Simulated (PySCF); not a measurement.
Constitutional and geometric isomers with formula CH5B3. Gas-phase values, no solvent. One relaxed conformer stands for each flexible species; it need not be the lowest. Strings in code marks are SMILES.

The HOMO–LUMO gap from two functionals at the same geometries (CAM-B3LYP-D3(BJ)/def2-TZVP), both in PySCF: PBE-D3(BJ)/def2-TZVP and TPSSh-D3(BJ)/def2-TZVP. 

| species | PBE-D3(BJ)/def2-TZVP (eV) | TPSSh-D3(BJ)/def2-TZVP (eV) |
|---|---|---|
| `B=BBC` | 0.30 | 1.26 |
| `BB1BC1` | 3.30 | 4.38 |
| `BBB=C` | 3.00 | 3.87 |

Over these rows, drawn at random from the members with no instability flagged (it was tested for open shells, ions and some series alone), PBE minus TPSSh-D3(BJ): mean -0.97 eV, from -1.08 eV to -0.87 eV.
